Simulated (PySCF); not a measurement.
Gas-phase reaction: 2 HSiNH₂ + N₂H₂ + 4 H → 2 SiH₂(NH₂)₂

Computed with PySCF and rigid-rotor harmonic-oscillator thermochemistry at 1 bar. † marks an energy on the PBE0/def2-TZVP geometry and frequencies; other levels use their own. 6-31G* has spherical d functions here. Open shells (unrestricted): H (multiplicity 2); the rest are closed-shell singlets. B3LYP is the form with VWN-RPA correlation. No R ln 2 is added for the mirror-image form of SiH₂(NH₂)₂. HSiNH₂, SiH₂(NH₂)₂: computed as isolated molecules; such fragments, hydroxides, amides, oligomers or adducts are transient or little studied in the gas. The harmonic model lacks anharmonicity and excited electronic states, which grow with temperature; levels with a mode under 35 cm⁻¹ are left out. Internal rotation in HSiNH₂, SiH₂(NH₂)₂ is treated as a harmonic vibration of one conformer, which makes the entropy rough.

ΔH° and ΔS° at 298 K: B3LYP/6-31G* -1495 kJ, -592 J/K; B3LYP/def2-TZVP† -1554 kJ, -588 J/K; BLYP/def2-TZVP† -1484 kJ, -588 J/K.

Problem. With the heat capacities included, give log10 K (1 bar) at 500, 1000, 1400, 2000, 2500 K from B3LYP/6-31G*, B3LYP/def2-TZVP†, BLYP/def2-TZVP†.

Solution. 
```tsv
T (K)	B3LYP/6-31G*	B3LYP/def2-TZVP†	BLYP/def2-TZVP†
500	125.1	131.4	124.1
1000	46.6	49.9	46.3
1400	24.2	26.7	24.0
2000	7.5	9.3	7.5
2500	-0.3	1.2	-0.2
```
